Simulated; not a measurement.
Rows from a G0W0 calculation on Sb2Se3 (Antimonselite) (G0W0 on PBE, plane waves, PAW; 2×4×2 mesh, 1419 empty bands, screening to 110 eV), in eV. Spin-orbit coupling is left out.

```csv
row,Σx,Σc,Vxc,Z
A,-9.82,-3.09,-12.88,0.77
B,-10.15,-3.46,-13.71,0.77
C,-10.01,-3.19,-13.21,0.77
D,-16.15,0.90,-14.92,0.74
E,-16.72,1.18,-15.20,0.74
F,-16.02,0.59,-15.17,0.75
```

Q: Which rows are filled states and which are empty ones, and how can one tell?

Filled: D, E and F. Empty: A, B and C. The sign of Σc tells: for a filled state bare exchange, which holds its interaction with itself, lies below Vxc (Σx − Vxc is -0.9 eV or lower here) and screening gives part back as a positive Σc. For an empty state Σx lies above Vxc (+3.1 eV or more) and the Coulomb hole leaves Σc negative.

Run time: 1.9 min on 1 × NVIDIA GB200 (shared by up to 2 runs) with 32 threads of Arm Neoverse V2, shared host (G0W0, PBE, Sb2Se3, 20 atoms, k-mesh 2×4×2, cutoff 420 eV, 1419 empty bands, screening cutoff 110 eV, contour deformation).

[Paths, hosts, dates, memory and timing lines, banners, echoed tables and standing remarks are left out of the program output.]

[Logs are printed without paths, hosts, clocks, repeated set-up lines and the standing remarks that a program may print on its own settings, such as how far it seeks lower states.]

[Runs of the session that timed out or met a known fault of the program may be left out.]

[Cells called generated may have been cut or substituted from an entry of the Crystallography Open Database or the Materials Project.]

[Hosts, paths, dates, database ids (printed as entryN), source tags and the programs' standing remarks are cut or masked in the printed files.]
